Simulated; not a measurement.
Unnamed-code run on CrBi2 (Pnnm, 6 atoms in the cell): self-consistent single point

Computed with PBE (plane waves, PAW; the unnamed code).

Input:

Input for the unnamed code:
```yaml
# CrBi2
crystal:
  lattice:
    - [6.44268300, 0.00000000, 0.00000000]
    - [0.00000000, 7.86324500, 0.00000000]
    - [0.00000000, 0.00000000, 4.90876600]
  atoms:
    - { symbol: Cr, position: [0.00000000, 0.00000000, 0.00000000], spin: 3.0 }
    - { symbol: Cr, position: [0.50000000, 0.50000000, 0.50000000], spin: 3.0 }
    - { symbol: Bi, position: [0.20040000, 0.37870000, 0.00000000] }
    - { symbol: Bi, position: [0.70040000, 0.12130000, 0.50000000] }
    - { symbol: Bi, position: [0.29960000, 0.87870000, 0.50000000] }
    - { symbol: Bi, position: [0.79960000, 0.62130000, 0.00000000] }
basis:
  ecutwfc: 420.0
kpoints:
  mp_grid: { grid: [3, 3, 4] }
hamiltonian:
  xc: pbe
  pseudopotentials: { kind: paw }
magnetization:
  spin_polarized: true
scf:
  occupations: { method: methfessel_paxton, width: 0.1 }
output:
  forces: true
  eigenvalues: true
  stress: true
```

Log, with long lists cut:

```
WARN dft: RAYON_NUM_THREADS=1 ignored (pool sized by the plan → 1); use --threads N
Pseudopotentials: kind: paw
Pseudopotential: Cr, paw, valence charge 14
Pseudopotential: Bi, paw, valence charge 15
Crystal: 6 atoms, lattice volume = 248.680 Å³
Basis set: ecut = 420 eV, 4851 PW (Γ), exchange–correlation on 90×108×72 points (8 copies of the dense FFT grid, shifted against one another)
Bands: 57, of which v1, the nominal top of the filled ones, is band 44 counted from 1 (43 counted from 0)
Symmetry: 8 space group operations
Space group: Pnnm (ITA 58), of the structure as read, at distance tolerance 6.3e-5 Å
Magnetic group: BNS 58.393 (UNI 491), of the structure as read, at distance tolerance 6.3e-5 Å
k-points: 12 of 36
Initial density: superposition of atomic densities (chi_scale 0.1, normalization cell)
Starting moments: Σ|m| = 6 μB on 2 of 6 sites
Initial wavefunctions: pseudopotential atomic-orbital guess
Eigensolver: davidson
Functional: x = pbe(κ = 0.804, μ = 0.2195149727645171), c = pbe(β = 0.06672455060314922)
SCF iter   1: F=—  HF=-56336.098281 eV  |F-HF|=—  |Δ(HF+E_count)|=         —  Δρ=4.14e-2 (↑1.20e-2 ↓4.14e-2)  dr2=4.36e0  dr2_m=1.34e0  M=7.606 μB ∫|m|=8.394 μB  β_m=0.30  ethr=3.10e-3  ⟨swp⟩=7.4  Hψ=5045  notcnv=0
Mixer restart at iter 1: flushing history
all-band conjugate gradients solve this SCF's bands
preconditioner: auto → Kerker (q_TF=auto, 2.295 Å⁻¹)
spin=Collinear: Kerker preconditioning applied to the charge; magnetization (m = ρ↑ − ρ↓) channel mixes plain (no charge-response kernel on spin).
SCF iter   2: F=—  HF=-56336.516088 eV  |F-HF|=—  |Δ(HF+E_count)|=   4.18e-1  Δρ=3.11e-2 (↑2.34e-2 ↓3.11e-2)  dr2=6.61e-1  dr2_m=1.62e0  M=8.137 μB ∫|m|=8.903 μB  β_m=0.61  ethr=3.10e-3  ⟨swp⟩=2.6  Hψ=1941  notcnv=0  defer=101
   [... lines left out ...]
SCF iter  11: F=—  HF=-56336.409819 eV  |F-HF|=—  |Δ(HF+E_count)|=   3.30e-5  S|Δr|=    0.00e0  Δρ=2.40e-5 (↑2.40e-5 ↓1.70e-5)  dr2=5.84e-6  dr2_m=3.13e-7  M=8.155 μB ∫|m|=9.479 μB  β_m=0.86  ethr=6.27e-8  ⟨swp⟩=2.0  Hψ=1657  notcnv=0  defer=101
SCF iter  12: F=—  HF=-56336.409823 eV  |F-HF|=—  |Δ(HF+E_count)|=   3.86e-6  S|Δr|=    0.00e0  Δρ=2.81e-5 (↑2.81e-5 ↓7.06e-6)  dr2=2.83e-6  dr2_m=4.17e-7  M=8.152 μB ∫|m|=9.479 μB  β_m=0.93  ethr=6.63e-9  ⟨swp⟩=2.0  Hψ=1664  notcnv=0  defer=101
SCF iter  13: F=—  HF=-56336.409823 eV  |F-HF|=—  |Δ(HF+E_count)|=   1.58e-7  S|Δr|=    0.00e0  Δρ=3.58e-6 (↑3.58e-6 ↓2.54e-6)  dr2=1.06e-7  dr2_m=1.20e-8  M=8.152 μB ∫|m|=9.479 μB  β_m=0.96  ethr=3.22e-9  ⟨swp⟩=2.0  Hψ=1482  notcnv=0  defer=101
SCF iter  14: F=-56336.409823 eV  HF=-56336.409823 eV  |F-HF|=3.22e-9  |Δ(HF+E_count)|=   5.32e-8  S|Δr|=    0.00e0  Δρ=9.04e-7 (↑6.72e-7 ↓9.04e-7)  dr2=1.56e-8  dr2_m=3.69e-10  M=8.152 μB ∫|m|=9.479 μB  ethr=1.14e-10  ⟨swp⟩=12.0  Hψ=5423  notcnv=0
SCF 1 converged in 14 iterations: F = -56336.409823 eV  dr2 = 1.56e-8
WARN: an SCF from antiferromagnetic starting moments (-3.86, 3.86, 0.00, 0.00, 0.00, 0.00 Bohr magnetons, atom by atom) was not made, by what the run has read …
Stability not checked (fill_not_monotonic)
SCF converged after 14 iterations
Magnetization: 8.1521 μB (48.0760 up, 39.9240 down)
Absolute magnetization: 9.4868 μB (∫|ρ↑−ρ↓|, with the PAW one-centre terms)
Spin contamination: 0.7150 ħ² per cell (⟨S²⟩ above its minimum at these occupations)
Per-site moments (μB) at R_I (Å): [(4.067478261414787, 1.338836232378005), (4.067478261414785, 1.338836232378005), (-0.08546929007242543, 1.3243064671868676), (-0.08546929007242615, 1.3243064671868678), (-0.085469290072427, 1.3243064671868678), [...]
Free energy (F): -56336.409823 eV
Harris-Foulkes:  -56336.409823 eV  (|F-HF|=3.22e-9)
Internal energy: -56336.402138 eV  (E = F + TS)
E sigma→0 (E₀):  -56336.407902 eV
Entropy (-TS):   -0.007685 eV (-1.281 meV/atom)
Fermi energy:    5.629668 eV
--- Per-component energies (eV) ---
  E_band       = -1287.587758
  E_kinetic    = 1873.732574
  E_local      = -11408.734804  (includes V_loc(G=0)·N_el)
  E_nonlocal   = 2410.377777
  E_hartree    = 4194.749517
  E_xc         = -866.571593
  E_vxc        = -909.196951  (∫ρ·V_xc dr)
  E_paw        = -45056.394140  (= ΣΔE_a)
  E_vpaw       = -1643.261018  (= ΣTr[D̂ρ^β])
   [... lines left out ...]
  max |Σ_I F_I| component: 1.39e-17 eV/Å
--- Stress (GPa, compression-positive) ---
       -8.264360      -0.000000      -0.000000
       -0.000000      -6.617597      -0.000000
       -0.000000      -0.000000      -6.599205
  P = ⅓ Tr σ = -7.1604 GPa (-71.604 kbar)
  The stress holds the Pulay correction. Without it, at fixed plane waves, as pw.x and ABINIT print it: P = -7.1825 GPa
--- Band table (eV; the first three rows and the last of 24) ---
  k-point 0 ↑: bands = ["-66.7973", "-66.7973", "-38.1809", "-38.1809", "-38.1717", "-38.1717", "-38.1704", "-38.1704", "-16.6997", "-16.6976", "-16.6327", "-16.6294", "-16.6264", "-16.6250", "-16.5961", "-16.5941", "-16.5928", "-16.5909", [...]
  k-point 1 ↑: bands = ["-66.7973", "-66.7973", "-38.1809", "-38.1809", "-38.1718", "-38.1718", "-38.1704", "-38.1704", "-16.6990", "-16.6975", "-16.6324", "-16.6288", "-16.6279", "-16.6256", "-16.5957", "-16.5933", "-16.5925", "-16.5903", [...]
  k-point 2 ↑: bands = ["-66.7973", "-66.7973", "-38.1809", "-38.1809", "-38.1718", "-38.1718", "-38.1704", "-38.1704", "-16.6980", "-16.6980", "-16.6307", "-16.6307", "-16.6272", "-16.6272", "-16.5945", "-16.5945", "-16.5903", "-16.5903", [...]
  k-point 11 ↓: bands = ["-62.9031", "-62.9031", "-34.3392", "-34.3392", "-34.3338", "-34.3338", "-34.3089", "-34.3089", "-16.7136", "-16.7136", "-16.6520", "-16.6515", "-16.6450", "-16.6444", "-16.6165", "-16.6164", "-16.6099", "-16.6098", [...]
```

The run converged in 14 iterations.

The starting cell was generated: these elements placed on a structure prototype, without a prior relaxation; it need not be a known phase or ordering of this composition. Spin-orbit coupling is off. The magnetic order is the one reached from the typed start; others were not searched systematically. The program warned that, by what it read of turns of the moments, another magnetic order lies lower. With a pressure of about -7 GPa the cell is away from its equilibrium volume at this level. The unnamed code's pressure includes its estimate of the finite-basis (Pulay) stress.
